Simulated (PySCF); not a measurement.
Gas-phase reaction: Mo2O6 + 6 F2 → 2 MoF6 + 2 O3

Energies from PySCF (xtb for GFN2), thermal terms from the rigid-rotor harmonic-oscillator model, ideal gas at 1 bar. † marks an energy on the PBE0/def2-TZVP geometry and frequencies; other levels use their own. CCSD(T) freezes the core. All species are closed-shell singlets. B3LYP is the form with VWN-RPA correlation. Mo: scalar-relativistic def2 core potential, no spin-orbit coupling. CCSD(T) isn't extrapolated to the basis-set limit. The harmonic model lacks anharmonicity and excited electronic states, which grow with temperature; levels with a mode under 35 cm⁻¹ are left out. Strong static correlation: O3. Soft modes under 120 cm⁻¹ make the harmonic entropy rough for Mo2O6, MoF6. Warning, large T1 diagnostic: Mo2O6, MoF6, O3 (CCSD(T)/def2-SVP†).

```json
[
 {"level": "B3LYP/def2-TZVP†", "ΔE electronic, kJ": "-1760", "ΔH°(298 K), kJ": "-1746", "ΔS°(298 K), J/K": "-419", "ΔG°(2000 K), kJ": "-948"},
 {"level": "BLYP/def2-TZVP†", "ΔE electronic, kJ": "-1791", "ΔH°(298 K), kJ": "-1777", "ΔS°(298 K), J/K": "-419", "ΔG°(2000 K), kJ": "-979"},
 {"level": "CCSD(T)/def2-SVP†", "ΔE electronic, kJ": "-1608", "ΔH°(298 K), kJ": "-1594", "ΔS°(298 K), J/K": "-419", "ΔG°(2000 K), kJ": "-796"},
 {"level": "GFN2-xTB", "ΔE electronic, kJ": "-2355", "ΔH°(298 K), kJ": "-2329", "ΔS°(298 K), J/K": "-479", "ΔG°(2000 K), kJ": "-1387"},
 {"level": "HF/def2-TZVP†", "ΔE electronic, kJ": "-1601", "ΔH°(298 K), kJ": "-1588", "ΔS°(298 K), J/K": "-419", "ΔG°(2000 K), kJ": "-790"},
 {"level": "M06-2X/def2-TZVP†", "ΔE electronic, kJ": "-1655", "ΔH°(298 K), kJ": "-1642", "ΔS°(298 K), J/K": "-419", "ΔG°(2000 K), kJ": "-843"},
 {"level": "PBE0/def2-TZVP", "ΔE electronic, kJ": "-1760", "ΔH°(298 K), kJ": "-1747", "ΔS°(298 K), J/K": "-419", "ΔG°(2000 K), kJ": "-948"},
 {"level": "ωB97M-V/def2-TZVP†", "ΔE electronic, kJ": "-1730", "ΔH°(298 K), kJ": "-1717", "ΔS°(298 K), J/K": "-419", "ΔG°(2000 K), kJ": "-918"},
 {"level": "ωB97X-V/def2-TZVP†", "ΔE electronic, kJ": "-1749", "ΔH°(298 K), kJ": "-1736", "ΔS°(298 K), J/K": "-419", "ΔG°(2000 K), kJ": "-937"}
]
```
ΔH° is lowest at GFN2-xTB and highest at HF/def2-TZVP†. No reference value is set beside these.
